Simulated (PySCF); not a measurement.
Gas-phase reaction: 2 CHF₂ + CH₃F + HF = 3 CH₂F₂

Computed with PySCF and rigid-rotor harmonic-oscillator thermochemistry at 1 bar. † marks an energy on the PBE0/def2-TZVP geometry and frequencies; other levels use their own. CCSD(T) freezes the core. Open shells (unrestricted): CHF₂ (multiplicity 2); the rest are closed-shell singlets. B3LYP is the form with VWN-RPA correlation. CHF₂: computed as isolated molecules; such fragments, hydroxides, amides, oligomers or adducts are transient or little studied in the gas. CCSD(T) isn't extrapolated to the basis-set limit; its ΔH°(298 K) is -363.3 kJ in def2-SVP and -357.3 kJ in def2-TZVPP. The harmonic model lacks anharmonicity and excited electronic states, which grow with temperature; levels with a mode under 35 cm⁻¹ are left out.

ΔH° and ΔS° at 298 K: B3LYP/def2-TZVP† -342 kJ, -169 J/K; BLYP/def2-TZVP† -330 kJ, -169 J/K; CCSD(T)/def2-SVP† -363 kJ, -169 J/K; HF/def2-TZVP† -270 kJ, -169 J/K; PBE0/def2-TZVP -347 kJ, -169 J/K.

Q: With the heat capacities included, give log10 K (1 bar) at 600, 800, 1000, 1400, 1600 K from B3LYP/def2-TZVP†, BLYP/def2-TZVP†, CCSD(T)/def2-SVP†, HF/def2-TZVP†, PBE0/def2-TZVP.

A: 
```tsv
T (K)	B3LYP/def2-TZVP†	BLYP/def2-TZVP†	CCSD(T)/def2-SVP†	HF/def2-TZVP†	PBE0/def2-TZVP
600	20.7	19.8	22.6	14.5	21.2
800	13.2	12.5	14.6	8.5	13.5
1000	8.7	8.1	9.8	5.0	8.9
1400	3.5	3.1	4.3	0.9	3.7
1600	1.9	1.6	2.6	-0.4	2.1
```
